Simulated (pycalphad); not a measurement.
## Phase fractions of Al-77.2W (wt.%)

All values are pycalphad results on the COST 507 light-alloy database (1999) (1 atm), not direct measurements. The data set is of 1999 and partly superseded. Amounts are mole fractions of atoms. Diffusion is slow at the low end, where real alloys seldom reach equilibrium.

```csv
T (K),AL2W,LIQUID,AL7W3,AL4W,BCC_A2
1850,0.988,0.012,-,-,-
1770,0.990,0.010,-,-,-
1690,0.960,-,0.040,-,-
1610,0.960,-,0.040,-,-
1530,-,-,-,0.796,0.204
1450,-,-,-,0.801,0.199
1370,-,-,-,0.804,0.196
1290,-,-,-,0.807,0.193
1210,-,-,-,0.810,0.190
1130,-,-,-,0.813,0.187
1050,-,-,-,0.816,0.184
970,-,-,-,___,___
890,-,-,-,0.820,0.180
810,-,-,-,0.823,0.177
730,-,-,-,___,___
650,-,-,-,0.827,0.173
570,-,-,-,0.829,0.171
```

Q: Fill in the missing entries.

A: 
- 970, AL4W: 0.818
- 970, BCC_A2: 0.182
- 730, AL4W: 0.825
- 730, BCC_A2: 0.175

Database names, with the compositions (at.%) that they take in these runs: AL2W: Al 67 W 33; AL7W3: Al 70 W 30; AL4W: Al 80 W 20. BCC_A2 is bcc.
